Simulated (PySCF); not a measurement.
Gas-phase reaction: 2 TaCl₅ + 3 N₂H₂ = 2 TaCl₄NH₂ + 2 HCl + 2 N₂

Energies from PySCF, thermal terms from the rigid-rotor harmonic-oscillator model, ideal gas at 1 bar. † marks an energy on the PBE0/def2-TZVP geometry and frequencies. MP2 and CCSD(T) freeze the core. All species are closed-shell singlets. Ta: scalar-relativistic def2 core potential, no spin-orbit coupling. TaCl₄NH₂: computed as isolated molecules; such fragments, hydroxides, amides, oligomers or adducts are transient or little studied in the gas. MP2 isn't extrapolated to the basis-set limit; its ΔH°(298 K) is -714.5 kJ in def2-SVP and -711.1 kJ in def2-TZVPP. CCSD(T) isn't extrapolated to the basis-set limit. The harmonic model lacks anharmonicity and excited electronic states, which grow with temperature; levels with a mode under 35 cm⁻¹ are left out. Soft modes under 120 cm⁻¹ make the harmonic entropy rough for TaCl₅, TaCl₄NH₂.

ΔH° and ΔS° at 298 K: BLYP/def2-TZVP† -605 kJ, 113 J/K; CCSD(T)/def2-SVP† -668 kJ, 113 J/K; HF/def2-TZVP† -747 kJ, 113 J/K; MP2/def2-SVP† -714 kJ, 113 J/K.

Q: With the heat capacities included, give log10 K (1 bar) at 800, 1000, 1200, 1400, 1600 K from BLYP/def2-TZVP†, CCSD(T)/def2-SVP†, HF/def2-TZVP†, MP2/def2-SVP†.

A: 
```json
[
 {"T (K)": "800", "BLYP/def2-TZVP†": "46.0", "CCSD(T)/def2-SVP†": "50.2", "HF/def2-TZVP†": "55.3", "MP2/def2-SVP†": "53.2"},
 {"T (K)": "1000", "BLYP/def2-TZVP†": "38.3", "CCSD(T)/def2-SVP†": "41.6", "HF/def2-TZVP†": "45.8", "MP2/def2-SVP†": "44.1"},
 {"T (K)": "1200", "BLYP/def2-TZVP†": "33.2", "CCSD(T)/def2-SVP†": "36.0", "HF/def2-TZVP†": "39.4", "MP2/def2-SVP†": "38.0"},
 {"T (K)": "1400", "BLYP/def2-TZVP†": "29.6", "CCSD(T)/def2-SVP†": "32.0", "HF/def2-TZVP†": "34.9", "MP2/def2-SVP†": "33.7"},
 {"T (K)": "1600", "BLYP/def2-TZVP†": "26.9", "CCSD(T)/def2-SVP†": "28.9", "HF/def2-TZVP†": "31.5", "MP2/def2-SVP†": "30.4"}
]
```
